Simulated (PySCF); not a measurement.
Gas-phase reaction: Ag2 + Br2 = 2 AgBr

Energies from PySCF, thermal terms from the rigid-rotor harmonic-oscillator model, ideal gas at 1 bar. † marks an energy on the PBE0/def2-TZVP geometry and frequencies; other levels use their own. MP2 freezes the core. All species are closed-shell singlets. Ag: scalar-relativistic def2 core potential, no spin-orbit coupling. Br: all electrons, no relativistic terms. MP2 isn't extrapolated to the basis-set limit; its ΔH°(298 K) is -217.6 kJ in def2-SVP and -193.9 kJ in def2-TZVPP. The harmonic model lacks anharmonicity and excited electronic states, which grow with temperature; levels with a mode under 35 cm⁻¹ are left out.

ΔH° and ΔS° at 298 K: BLYP/def2-TZVP† -141 kJ, 12 J/K; MP2/def2-SVP† -218 kJ, 12 J/K; PBE/def2-TZVP† -150 kJ, 12 J/K; PBE0/def2-SVP† -199 kJ, 12 J/K; PBE0/def2-TZVP -186 kJ, 12 J/K.

Question: With the heat capacities included, give log10 K (1 bar) at 500, 1000, 1400, 1600, 1800 K from BLYP/def2-TZVP†, MP2/def2-SVP†, PBE/def2-TZVP†, PBE0/def2-SVP†, PBE0/def2-TZVP.

Answer: 
| T (K) | BLYP/def2-TZVP† | MP2/def2-SVP† | PBE/def2-TZVP† | PBE0/def2-SVP† | PBE0/def2-TZVP |
|---|---|---|---|---|---|
| 500 | 15.3 | 23.3 | 16.3 | 21.3 | 20.0 |
| 1000 | 8.0 | 12.0 | 8.5 | 11.0 | 10.3 |
| 1400 | 5.9 | 8.7 | 6.2 | 8.0 | 7.6 |
| 1600 | 5.2 | 7.7 | 5.5 | 7.1 | 6.7 |
| 1800 | 4.7 | 6.9 | 5.0 | 6.4 | 6.0 |
